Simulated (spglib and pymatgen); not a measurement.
## Er4Ge6Ir7 structure problem

```
Er4Ge6Ir7
1.0
   -4.15620     4.15620     4.15620
    4.15620    -4.15620     4.15620
    4.15620     4.15620    -4.15620
Er Ge Ir
4 6 7
Direct
  0.00000   0.00000   0.50000
  0.00000   0.50000   0.00000
  0.50000   0.50000   0.50000
  0.50000   0.00000   0.00000
  0.68211   0.68211   0.00000
  0.31789   0.31789   0.00000
  0.00000   0.68211   0.68211
  0.00000   0.31789   0.31789
  0.68211   0.00000   0.68211
  0.31789   0.00000   0.31789
  0.75000   0.25000   0.50000
  0.25000   0.75000   0.50000
  0.50000   0.75000   0.25000
  0.50000   0.25000   0.75000
  0.25000   0.50000   0.75000
  0.75000   0.50000   0.25000
  0.00000   0.00000   0.00000
```

Give the reciprocal lattice vectors (with 2π) and the volume of the Brillouin zone.

rows in 1/Å:
```
0.0000  0.7559  0.7559
0.7559  0.0000  0.7559
0.7559  0.7559  0.0000
```

Zone volume 0.8638 Å⁻³.

Reduce the Γ-centred 4×4×4 Monkhorst–Pack mesh by symmetry and time reversal: how many points are left?

8 of 64.

Give a standard band path and its points in this reciprocal basis.

One answer among several that fit: the path of Hinuma et al. (seekpath, lattice type cI1): Γ–H, H–N, N–Γ, Γ–P, P–H, P–N.

| point | k1 | k2 | k3 |
|---|---|---|---|
| Γ | 0.0000 | 0.0000 | 0.0000 |
| H | 0.5000 | -0.5000 | 0.5000 |
| N | 0.0000 | 0.0000 | 0.5000 |
| P | 0.2500 | 0.2500 | 0.2500 |

Structure: Materials Project mp-1189162, relaxed with DFT. Worked out with spglib and pymatgen to 0.01 Å.
